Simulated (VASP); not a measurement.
# AlSe: G0W0 gap of a sheet against vacuum

Wanted: the quasiparticle gap of a sheet of AlSe, and how far the repeats disturb it.

Method: PBE; plane waves and PAW (Al, Se), in the first sound run; inputs show where later runs differ, in VASP 6.6.1.

## (1) The structure

The cell holds 4 atoms: 2 Al and 2 Se. Cell: a = 3.674 Å, b = 3.674 Å, c = 12.000 Å, α = 90.0°, β = 90.0°, γ = 120.0°. Vacuum lies along c.

Structure file:

```cif
data_structure
_symmetry_space_group_name_H-M 'P 1'
_symmetry_Int_Tables_number 1
_cell_length_a 3.6741
_cell_length_b 3.6741
_cell_length_c 12.0000
_cell_angle_alpha 90.000
_cell_angle_beta 90.000
_cell_angle_gamma 120.000
_cell_volume 140.29
loop_
_atom_site_label
_atom_site_type_symbol
_atom_site_fract_x
_atom_site_fract_y
_atom_site_fract_z
_atom_site_occupancy
Al1 Al 0.33333 0.66667 0.60083 1
Al2 Al 0.33333 0.66667 0.39917 1
Se3 Se 0.66667 0.33333 0.68222 1
Se4 Se 0.66667 0.33333 0.31778 1
```

## (2) Relaxation

The atoms are relaxed first inside the given cell, which is kept (ISIF = 2), since band edges depend on the positions.

The input, INCAR:

```
SYSTEM = AlSe
PREC = Accurate
ENCUT = 400
EDIFF = 1E-06
NELM = 100
ISMEAR = 0
SIGMA = 0.05
LREAL = .FALSE.
ALGO = Normal
GGA = PE
NBANDS = 15
LWAVE = .FALSE.
LCHARG = .FALSE.
KPAR = 4
IBRION = 2
NSW = 60
ISIF = 2
EDIFFG = -0.01
```

The input, POSCAR:

```
AlSe
1.0
    3.6741320000      0.0000000000      0.0000000000
   -1.8370660000      3.1818916489      0.0000000000
    0.0000000000      0.0000000000     12.0000000000
Al Se
2 2
Direct
    0.3333333333      0.6666666667      0.6008333333
    0.3333333333      0.6666666667      0.3991666667
    0.6666666667      0.3333333333      0.6822223333
    0.6666666667      0.3333333333      0.3177776667
```

The input, KPOINTS:

```
Automatic mesh
0
Gamma
6 6 1
0 0 0
```

The projector-augmented-wave data sets are Al and Se (PBE family, release 64).

Started as:

```bash
mpirun -np 8 vasp_std
```

Log:

```text
[banner, memory and clock lines left out]
running    8 mpi-ranks, on    1 nodes
 distrk:  each k-point on    2 cores,    4 groups
 distr:  one band on    1 cores,    2 groups

 POSCAR found type information on POSCAR AlSe
 POSCAR found :  2 types and       4 ions
|                                                                             |
|           W    W    AA    RRRRR   N    N  II  N    N   GGGG   !!!           |
|           W    W   A  A   R    R  NN   N  II  NN   N  G    G  !!!           |
|           W    W  A    A  R    R  N N  N  II  N N  N  G       !!!           |
|           W WW W  AAAAAA  RRRRR   N  N N  II  N  N N  G  GGG   !            |
|           WW  WW  A    A  R   R   N   NN  II  N   NN  G    G                |
|           W    W  A    A  R    R  N    N  II  N    N   GGGG   !!!           |
|                                                                             |
|     For optimal performance we recommend to set                             |
|       NCORE = 2 up to number-of-cores-per-socket                            |
|     NCORE specifies how many cores store one orbital (NPAR=cpu/NCORE).      |
|     This setting can greatly improve the performance of VASP for DFT.       |
|     The default, NCORE=1 might be grossly inefficient on modern             |
|     multi-core architectures or massively parallel machines. Do your        |
|     Unfortunately you need to use the default for GW and RPA                |
|     calculations (for HF NCORE is supported but not extensively tested      |
|     yet).                                                                   |
|                                                                             |

 LDA part: xc-table for (Slater+PW92), standard interpolation
|                                                                             |
|           W    W    AA    RRRRR   N    N  II  N    N   GGGG   !!!           |
|           W    W   A  A   R    R  NN   N  II  NN   N  G    G  !!!           |
|           W    W  A    A  R    R  N N  N  II  N N  N  G       !!!           |
|           W WW W  AAAAAA  RRRRR   N  N N  II  N  N N  G  GGG   !            |
|           WW  WW  A    A  R   R   N   NN  II  N   NN  G    G                |
|           W    W  A    A  R    R  N    N  II  N    N   GGGG   !!!           |
|                                                                             |
|     The number of bands has been changed from the values supplied in        |
|     The orbitals not found in the WAVECAR file will be initialized with     |
|     random numbers, which is usually adequate. For correlated               |
|     calculations, however, you should redo the groundstate calculation.     |
|     I found NBANDS = 15. Now, NBANDS = 16.                                  |
|                                                                             |

 POSCAR, INCAR and KPOINTS ok, starting setup
 FFT: planning ... GRIDC
 FFT: planning ... GRID_SOFT
 FFT: planning ... GRID
 WAVECAR not read
 entering main loop
       N       E                     dE             d eps       ncg     rms          rms(c)
DAV:   1     0.779008503462E+02    0.77901E+02   -0.56929E+03   224   0.712E+02
DAV:   2    -0.102542026226E+02   -0.88155E+02   -0.84010E+02   320   0.140E+02
DAV:   3    -0.170106183577E+02   -0.67564E+01   -0.67165E+01   304   0.434E+01
DAV:   4    -0.171470842989E+02   -0.13647E+00   -0.13644E+00   280   0.719E+00
DAV:   5    -0.171515137624E+02   -0.44295E-02   -0.44294E-02   360   0.125E+00    0.621E+00
DAV:   6    -0.168224326826E+02    0.32908E+00   -0.33607E-01   264   0.261E+00    0.374E+00
DAV:   7    -0.167098533657E+02    0.11258E+00   -0.46249E-01   272   0.311E+00    0.713E-01
DAV:   8    -0.167090581178E+02    0.79525E-03   -0.26562E-02   256   0.910E-01    0.191E-01
DAV:   9    -0.167089519674E+02    0.10615E-03   -0.15425E-03   320   0.217E-01    0.890E-02
DAV:  10    -0.167090834662E+02   -0.13150E-03   -0.34866E-04   240   0.843E-02    0.382E-02
DAV:  11    -0.167092818601E+02   -0.19839E-03   -0.74036E-04   224   0.119E-01    0.482E-02
DAV:  12    -0.167094323763E+02   -0.15052E-03   -0.10534E-04   224   0.540E-02    0.966E-03
DAV:  13    -0.167094549730E+02   -0.22597E-04   -0.39521E-05   224   0.383E-02    0.147E-02
DAV:  14    -0.167094564679E+02   -0.14949E-05   -0.19677E-06   264   0.884E-03    0.802E-03
DAV:  15    -0.167094566749E+02   -0.20694E-06   -0.19550E-06   192   0.804E-03
   1 F= -.16709457E+02 E0= -.16709457E+02  d E =-.167095E+02
 curvature:   0.00 expect dE= 0.000E+00 dE for cont linesearch  0.000E+00
 trial: gam= 0.00000 g(F)=  0.445E+00 g(S)=  0.000E+00 ort = 0.000E+00 (trialstep = 0.100E+01)
 search vector abs. value=  0.445E+00
 bond charge predicted
       N       E                     dE             d eps       ncg     rms          rms(c)
DAV:   1    -0.169393586196E+02   -0.22990E+00   -0.16715E+01   224   0.208E+01    0.110E+00
DAV:   2    -0.170053905338E+02   -0.66032E-01   -0.81571E-01   288   0.463E+00    0.504E-01
DAV:   3    -0.170031616247E+02    0.22289E-02   -0.10262E-02   264   0.690E-01    0.412E-01
DAV:   4    -0.170023437830E+02    0.81784E-03   -0.30131E-03   264   0.323E-01    0.161E-01
DAV:   5    -0.170023701320E+02   -0.26349E-04   -0.60671E-04   240   0.138E-01    0.482E-02
DAV:   6    -0.170023687230E+02    0.14089E-05   -0.16235E-05   296   0.234E-02    0.348E-02
DAV:   7    -0.170023663110E+02    0.24121E-05   -0.18588E-05   296   0.260E-02    0.525E-03
DAV:   8    -0.170023663433E+02   -0.32348E-07   -0.43534E-06   288   0.108E-02
   2 F= -.17002366E+02 E0= -.17002366E+02  d E =-.292910E+00
[... from here on, the cycles between the ionic steps are left out ...]
   3 F= -.17029724E+02 E0= -.17029724E+02  d E =-.320268E+00
   4 F= -.17233943E+02 E0= -.17233943E+02  d E =-.204219E+00
   5 F= -.17305889E+02 E0= -.17305889E+02  d E =-.276164E+00
   6 F= -.17306821E+02 E0= -.17306821E+02  d E =-.277097E+00
   7 F= -.17306832E+02 E0= -.17306832E+02  d E =-.277108E+00
   8 F= -.17308168E+02 E0= -.17308168E+02  d E =-.133558E-02
   9 F= -.17308352E+02 E0= -.17308352E+02  d E =-.151948E-02
  10 F= -.17308351E+02 E0= -.17308351E+02  d E =-.151905E-02
  11 F= -.17308401E+02 E0= -.17308401E+02  d E =-.501614E-04
 trial-energy change:   -0.000050  1 .order   -0.000050   -0.000060   -0.000040
 step:   3.1950(harm=  3.1950)  dis= 0.00350  next Energy=   -17.308441 (dE=-0.902E-04)
 bond charge predicted
       N       E                     dE             d eps       ncg     rms          rms(c)
DAV:   1    -0.173083980090E+02    0.36827E-05   -0.94677E-03   224   0.505E-01    0.362E-02
DAV:   2    -0.173084418205E+02   -0.43811E-04   -0.50324E-04   288   0.119E-01    0.155E-02
DAV:   3    -0.173084406620E+02    0.11585E-05   -0.65113E-06   264   0.181E-02    0.121E-02
DAV:   4    -0.173084400979E+02    0.56414E-06   -0.14391E-06   168   0.742E-03
  12 F= -.17308440E+02 E0= -.17308440E+02  d E =-.889761E-04
 curvature:  -2.25 expect dE=-0.192E-06 dE for cont linesearch -0.753E-08
 trial: gam=-0.01387 g(F)=  0.856E-07 g(S)=  0.000E+00 ort =-0.516E-06 (trialstep = 0.150E+01)
 search vector abs. value=  0.115E-06
 reached required accuracy - stopping structural energy minimisation
```

Run time: 15 s. Hardware: 8 MPI ranks of Intel Xeon 6975P-C (Granite Rapids), shared host; peak memory 1.6 GiB; 1.9 min of CPU time.

The logs omit lines about the potential files and the build; timing stands in the text.

Parts of OUTCAR (step 2):

```text
ion  position               nearest neighbor table
   1  0.333  0.667  0.601-   3 2.34   3 2.34   3 2.34   2 2.42
   2  0.333  0.667  0.399-   4 2.34   4 2.34   4 2.34   1 2.42
   3  0.667  0.333  0.682-   1 2.34   1 2.34   1 2.34
   4  0.667  0.333  0.318-   2 2.34   2 2.34   2 2.34

  LATTYP: Found a hexagonal cell.
 ALAT       =     3.6741320000
 C/A-ratio  =     3.2660775389

 Subroutine GETGRP returns: Found 12 space group operations
 (whereof 12 operations were pure point group operations)

The static configuration has the point symmetry D_3h.

 Found      7 irreducible k-points:

   k-points           NKPTS =      7   k-points in BZ     NKDIM =      7   number of bands    NBANDS=     16

   dimension x,y,z NGX =    24 NGY =   24 NGZ =   80
   dimension x,y,z NGXF=    48 NGYF=   48 NGZF=  160

   ENCUT  =  400.0 eV  29.40 Ry    5.42 a.u.   5.99  5.99 19.57*2*pi/ulx,y,z

   NELECT =      18.0000    total number of electrons

 k-points in reciprocal lattice and weights: Automatic mesh
   0.00000000  0.00000000  0.00000000       0.028
   0.16666667 -0.00000000  0.00000000       0.167
   0.33333333  0.00000000  0.00000000       0.167
   0.50000000  0.00000000  0.00000000       0.083
   0.16666667  0.16666667  0.00000000       0.167
   0.33333333  0.16666667  0.00000000       0.333
   0.33333333  0.33333333  0.00000000       0.056

 average (electrostatic) potential at core
       1 -79.4681       2 -79.4681       3 -57.0950       4 -57.0950

 E-fermi :   0.3672

 k-point     1 :       0.0000    0.0000    0.0000
  band No.  band energies     occupation
    ...
      5      -0.2121      2.00000
      6      -0.2121      2.00000
      7      -0.1534      2.00000
      8      -0.1534      2.00000
      9      -0.0685      2.00000
     10       3.5723      0.00000
     11       4.2507      0.00000
     12       5.4786      0.00000
     13       5.6948      0.00000
     14       5.6948      0.00000
    ...

 k-point     2 :       0.1667   -0.0000    0.0000
  band No.  band energies     occupation
    ...
      5      -1.7803      2.00000
      6      -1.6489      2.00000
      7      -0.5976      2.00000
      8      -0.5185      2.00000
      9       0.1123      2.00000
     10       4.1710      0.00000
     11       4.5048      0.00000
     12       5.5813      0.00000
     13       5.7864      0.00000
     14       6.0290      0.00000
    ...

 k-point     3 :       0.3333    0.0000    0.0000
  band No.  band energies     occupation
    ...
      5      -2.9983      2.00000
      6      -1.8773      2.00000
      7      -1.2010      2.00000
      8      -1.0998      2.00000
      9      -0.0544      2.00000
     10       2.6848      0.00000
     11       3.9856      0.00000
     12       4.8287      0.00000
     13       4.9102      0.00000
     14       5.8886      0.00000
    ...

  Total        2.0072130      2.0072130     -0.0704967      0.0000000      0.0000000      0.0000000
  in kB       22.9235915     22.9235915     -0.8051149      0.0000000      0.0000000      0.0000000
  external PRESSURE =      15.0140227 kB  Pullay stress =       0.0000000 kB

  energy-cutoff  :      400.00
  volume of cell :      140.29
      direct lattice vectors                 reciprocal lattice vectors
     3.674132000  0.000000000  0.000000000     0.272173128  0.157139229  0.000000000
    -1.837066000  3.181891649  0.000000000     0.000000000  0.314278458  0.000000000
     0.000000000  0.000000000 12.000000000     0.000000000  0.000000000  0.083333333

 POSITION                                       TOTAL-FORCE (eV/Angst)
 -----------------------------------------------------------------------------------
     -0.00000      2.12126      7.29533        -0.000000     -0.000000      0.000617
     -0.00000      2.12126      4.70467        -0.000000      0.000000     -0.000617
      1.83707      1.06063      8.50736         0.000000      0.000000     -0.000712
      1.83707      1.06063      3.49264         0.000000      0.000000      0.000712
 -----------------------------------------------------------------------------------
    total drift:                               -0.000001      0.000000      0.000000

  FREE ENERGIE OF THE ION-ELECTRON SYSTEM (eV)
  ---------------------------------------------------
  free  energy   TOTEN  =       -17.3084400979 eV

  energy  without entropy=      -17.3084400979  energy(sigma->0) =      -17.30844010

 reached required accuracy - stopping structural energy minimisation

[... 3 further parts left out ...]
```

CONTCAR:

```
AlSe
   1.00000000000000
     3.6741320000000002    0.0000000000000000    0.0000000000000000
    -1.8370660000000001    3.1818916489000002    0.0000000000000000
     0.0000000000000000    0.0000000000000000   12.0000000000000000
  Al              Se
     2     2
Direct
     0.3333333332999970    0.6666666667000030    0.6079443101771708
     0.3333333332999970    0.6666666667000030    0.3920556898228292
     0.6666666667000030    0.3333333332999970    0.7089469541665235
     0.6666666667000030    0.3333333332999970    0.2910530458334765
```

The run keeps the 12 symmetry operations of its start, so it cannot find a distortion of lower symmetry.

Step by step:

| step | energy less that of the first step (eV) | largest force (eV/Å) |
| --- | --- | --- |
| 1 | 0.0000 | 2.0531 |
| 2 | -0.2929 | 0.9989 |
| 3 | -0.3203 | 1.7077 |
| 4 | -0.5245 | 0.8019 |
| 5 | -0.5964 | 0.1461 |
| 6 | -0.5974 | 0.1525 |
| 7 | -0.5974 | 0.1696 |
| 8 | -0.5987 | 0.0479 |
| 9 | -0.5989 | 0.0210 |
| 10 | -0.5989 | 0.0239 |
| 11 | -0.5989 | 0.0160 |
| 12 | -0.5990 | 0.0007 |

The atoms that moved most (Å):

```csv
atom,dx,dy,dz,length
Se3,0.000,0.000,0.321,0.321
Se4,0.000,0.000,-0.321,0.321
Al1,0.000,0.000,0.085,0.085
Al2,0.000,0.000,-0.085,0.085
```

The relaxed structure:

```xyz
4
Lattice="3.6741 0.0000 0.0000 -1.8371 3.1819 0.0000 0.0000 0.0000 12.0000" Properties=species:S:1:pos:R:3
Al    0.0000    2.1213    7.2953
Al    0.0000    2.1213    4.7047
Se    1.8371    1.0606    8.5074
Se    1.8371    1.0606    3.4926
```

Numbers from this step:

* free energy (TOTEN): -17.31 eV
* Fermi energy: 0.3672 eV

At PBE, with these data sets, the largest force is down to 7.1e-4 eV/Å. The lattice constant was typed and isn't relaxed: the sheet is compressed, by 2.8 N/m.

[end of part 1 of 5]

[Lines on the potential files, build, host, timing and source positions are cut from VASP's logs without a mark.]

[Logs are printed without paths, hosts, clocks, repeated set-up lines and the standing remarks that a program may print on its own settings, such as how far it seeks lower states.]

[Hosts, paths, dates, database ids (printed as entryN), source tags and the programs' standing remarks are cut or masked in the printed files.]

[Pressures printed for these runs are not shown converged in the cutoff: they can be off by several GPa and have the wrong sign.]

[In band tables of VASP the shares of atoms and orbitals are scaled to a sum of 1 inside the atoms' spheres.]
